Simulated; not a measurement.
Output of an unnamed-code run (abridged):

```
WARN dft: RAYON_NUM_THREADS=1 ignored (pool sized by the plan → 1); use --threads N
basis.fft_grid_basis auto: the FFT boxes are laid along the combinations [[1, -1, 0], [0, 1, 0], [0, 0, 1]] of the cell's own vectors, 3.043, 6.316 and 5.808 Å …
Pseudopotentials: kind: paw
Pseudopotential: Ga, paw, valence charge 13
Pseudopotential: O, paw, valence charge 6
Crystal: 10 atoms, lattice volume = 105.227 Å³
Basis set: ecut = 420 eV, 2045 PW (Γ), FFT grids on a1−a2, a2, a3, exchange–correlation on 48×90×80 points (8 copies of the dense FFT grid, shifted against one another)
Bands: 54, of which v1, the nominal top of the filled ones, is band 44 counted from 1 (43 counted from 0)
Symmetry: 4 space group operations
Space group: C2/m (ITA 12), of the structure as read, at distance tolerance 4.7e-5 Å
k-points: 60 of 196
Initial density: superposition of atomic densities (chi_scale 0.1, normalization cell, long waves kept (reshape's long-wave potential 0.03 eV rms))
Initial wavefunctions: pseudopotential atomic-orbital guess
Eigensolver: davidson
Functional: x = pbe(κ = 0.804, μ = 0.2195149727645171), c = pbe(β = 0.06672455060314922)
SCF iter   1: F=—  HF=-18542.568910 eV  |F-HF|=—  |Δ(HF+E_count)|=         —  Δρ=1.22e-1  dr2=7.68e0  ethr=3.10e-3  ⟨swp⟩=5.1  Hψ=10730  notcnv=0  defer=2
all-band conjugate gradients solve this SCF's bands
preconditioner: auto → Resta (q_TF=auto, 2.648 Å⁻¹)
SCF iter   2: F=—  HF=-18540.615569 eV  |F-HF|=—  |Δ(HF+E_count)|=    1.95e0  Δρ=5.42e-2  dr2=1.46e0  ethr=3.10e-3  ⟨swp⟩=2.1  Hψ=6503  notcnv=0  defer=228
SCF iter   3: F=—  HF=-18540.101615 eV  |F-HF|=—  |Δ(HF+E_count)|=   5.14e-1  Δρ=1.62e-2  dr2=2.07e-1  ethr=1.65e-3  ⟨swp⟩=3.0  Hψ=4816  notcnv=0  defer=228
SCF iter   4: F=—  HF=-18540.050980 eV  |F-HF|=—  |Δ(HF+E_count)|=   5.06e-2  Δρ=4.86e-3  dr2=1.91e-2  ethr=2.36e-4  ⟨swp⟩=2.0  Hψ=5665  notcnv=0  defer=228
SCF iter   5: F=—  HF=-18540.064371 eV  |F-HF|=—  |Δ(HF+E_count)|=   1.34e-2  Δρ=2.58e-3  dr2=4.95e-3  ethr=2.17e-5  ⟨swp⟩=2.0  Hψ=5916  notcnv=0  defer=228
SCF iter   6: F=—  HF=-18540.067081 eV  |F-HF|=—  |Δ(HF+E_count)|=   2.71e-3  Δρ=3.73e-4  dr2=1.23e-4  ethr=5.63e-6  ⟨swp⟩=2.1  Hψ=5671  notcnv=0  defer=228
SCF iter   7: F=—  HF=-18540.067311 eV  |F-HF|=—  |Δ(HF+E_count)|=   2.29e-4  Δρ=2.95e-4  dr2=7.05e-5  ethr=1.40e-7  ⟨swp⟩=2.0  Hψ=6023  notcnv=0  defer=228
SCF iter   8: F=—  HF=-18540.067402 eV  |F-HF|=—  |Δ(HF+E_count)|=   9.10e-5  Δρ=8.66e-5  dr2=5.24e-6  ethr=8.01e-8  ⟨swp⟩=2.2  Hψ=5755  notcnv=0  defer=228
SCF iter   9: F=—  HF=-18540.067404 eV  |F-HF|=—  |Δ(HF+E_count)|=   2.30e-6  Δρ=1.68e-5  dr2=2.59e-7  ethr=5.95e-9  ⟨swp⟩=2.0  Hψ=5356  notcnv=0  defer=228
SCF iter  10: F=-18540.067404 eV  HF=-18540.067404 eV  |F-HF|=1.94e-8  |Δ(HF+E_count)|=   3.26e-7  Δρ=6.92e-6  dr2=3.87e-8  ethr=1.14e-10  ⟨swp⟩=10.4  Hψ=15011  notcnv=0
SCF 1 converged in 10 iterations: F = -18540.067404 eV  dr2 = 3.87e-8
SCF converged after 10 iterations
Free energy (F): -18540.067404 eV
Harris-Foulkes:  -18540.067404 eV  (|F-HF|=1.94e-8)
Internal energy: -18540.067404 eV  (E = F + TS)
E sigma→0 (E₀):  -18540.067404 eV
Fermi energy:    9.267601 eV
--- Per-component energies (eV) ---
  E_band       = -101.271212
  E_kinetic    = 1464.986613
  E_local      = -7003.863717  (includes V_loc(G=0)·N_el)
  E_nonlocal   = -31.663724
  E_hartree    = 4096.660700
  E_xc         = -677.602798
  E_vxc        = -766.861969  (∫ρ·V_xc dr)
  E_paw        = -8982.850181  (= ΣΔE_a)
  E_vpaw       = -1957.192732  (= ΣTr[D̂ρ^β])
  E_aug_tail   = 0.003674  (compensation charges beyond the density's cutoff)
  E_ewald      = -7405.737971
  E_smearing   = -0.000000  (= −TS)
  E_closure    = -0.000000  (closes the sum)
  Σ components = -18540.067404   (vs F -18540.067404, Δ=0.00e0)
--- Forces (eV/Å), atoms counted from 1 ---
  atom   1  Ga     0.02965009     0.00000000     0.03984886
  atom   2  Ga    -0.02965009    -0.00000000    -0.03984886
  atom   3  Ga     0.01004710    -0.00000000    -0.01906696
  atom   4  Ga    -0.01004710     0.00000000     0.01906696
  atom   5  O     -0.01750640    -0.00000000    -0.02953015
  atom   6  O      0.01750640     0.00000000     0.02953015
  atom   7  O      0.01863545    -0.00000000     0.02072174
  atom   8  O     -0.01863545     0.00000000    -0.02072174
  atom   9  O      0.17751549    -0.00000000     0.00840269
  atom  10  O     -0.17751549     0.00000000    -0.00840269
  max |Σ_I F_I| component: 6.94e-18 eV/Å
--- Stress (GPa, compression-positive) ---
        7.611739       0.000000       0.143379
        0.000000       8.064912      -0.000000
        0.143379      -0.000000       7.580357
  P = ⅓ Tr σ = 7.7523 GPa (77.523 kbar)
  The stress holds the Pulay correction. Without it, at fixed plane waves, as pw.x and ABINIT print it: P = 7.2953 GPa
--- Band table (eV; the first three rows and the last of 60) ---
  k-point 0: bands = ["-10.8085", "-9.6361", "-9.6214", "-9.5240", "-9.0454", "-9.0305", "-4.8606", "-4.8225", "-4.8173", "-4.7691", "-4.6493", "-4.6430", "-4.6322", "-4.6256", "-4.5716", "-4.4425", "-4.4396", "-4.4326", "-4.4004", "-4.3914", [...]
  k-point 1: bands = ["-10.7026", "-9.8353", "-9.6277", "-9.4400", "-9.1094", "-8.9879", "-4.8438", "-4.8245", "-4.8189", "-4.7657", "-4.7354", "-4.6667", "-4.6261", "-4.6028", "-4.5630", "-4.4611", "-4.4539", "-4.4386", "-4.4376", "-4.3821", [...]
  k-point 2: bands = ["-10.5393", "-10.0591", "-9.6344", "-9.3799", "-9.1344", "-8.9925", "-4.8257", "-4.8210", "-4.8129", "-4.8001", "-4.7429", "-4.7328", "-4.6046", "-4.5702", "-4.5673", "-4.4867", "-4.4850", "-4.4509", "-4.4143", "-4.4089", [...]
  k-point 59: bands = ["-10.2804", "-9.8925", "-9.7330", "-9.3993", "-9.2148", "-8.9420", "-4.8349", "-4.8105", "-4.7812", "-4.7617", "-4.7193", "-4.7079", "-4.6231", "-4.5929", "-4.5544", "-4.5373", "-4.5209", "-4.5117", "-4.4198", "-4.4067", [...]
```

The structure:

```
CELL_PARAMETERS angstrom
      6.13041    -1.52135     0.00000
      6.13041     1.52135     0.00000
     -1.38191     0.00000     5.64131
ATOMIC_POSITIONS crystal
  Ga 0.34116 0.34116 0.68527
  Ga 0.65884 0.65884 0.31473
  Ga 0.90953 0.90953 0.20521
  Ga 0.09047 0.09047 0.79479
  O  0.50353 0.50353 0.74334
  O  0.49647 0.49647 0.25666
  O  0.82663 0.82663 0.43677
  O  0.17337 0.17337 0.56323
  O  0.16450 0.16450 0.10915
  O  0.83550 0.83550 0.89085
```

Write an input that gives this output.

Other spellings and defaults could give the same log, and not every line can be read from it. The input that was run (DFT, PBE, plane waves, PAW files):

Input for the unnamed code:
```yaml
# Ga2O3
crystal:
  lattice:
    - [6.130411, -1.521347, 0.000000]
    - [6.130411, 1.521347, 0.000000]
    - [-1.381912, 0.000000, 5.641309]
  atoms:
    - { symbol: Ga, position_ang: [3.235919, 0.000000, 3.865820] }
    - { symbol: Ga, position_ang: [7.642991, -0.000000, 1.775489] }
    - { symbol: Ga, position_ang: [10.868003, 0.000000, 1.157653] }
    - { symbol: Ga, position_ang: [0.010907, 0.000000, 4.483656] }
    - { symbol: O, position_ang: [5.146461, 0.000000, 4.193411] }
    - { symbol: O, position_ang: [5.732449, -0.000000, 1.447898] }
    - { symbol: O, position_ang: [9.531586, -0.000000, 2.463955] }
    - { symbol: O, position_ang: [1.347324, 0.000000, 3.177354] }
    - { symbol: O, position_ang: [1.866070, 0.000000, 0.615749] }
    - { symbol: O, position_ang: [9.012840, 0.000000, 5.025560] }
basis:
  ecutwfc: 420.0 eV
kpoints:
  mp_grid: { grid: [7, 7, 4] }
hamiltonian:
  xc: pbe
  pseudopotentials: { paw: { folder: ./paw }, kind: paw }
scf:
  occupations: { method: gaussian, width: 0.01 eV }
output:
  forces: true
  eigenvalues: true
  stress: true
```

The starting cell comes from a database of computed structures (which also holds hypothetical and non-ambient phases and stackings), without a prior relaxation at this level. Its lattice was rescaled by a random factor within 2.5 % of one. With a pressure of about 8 GPa the cell is away from its equilibrium volume at this level. The unnamed code's pressure includes its estimate of the finite-basis (Pulay) stress.

The unnamed code is a program for electronic structure.
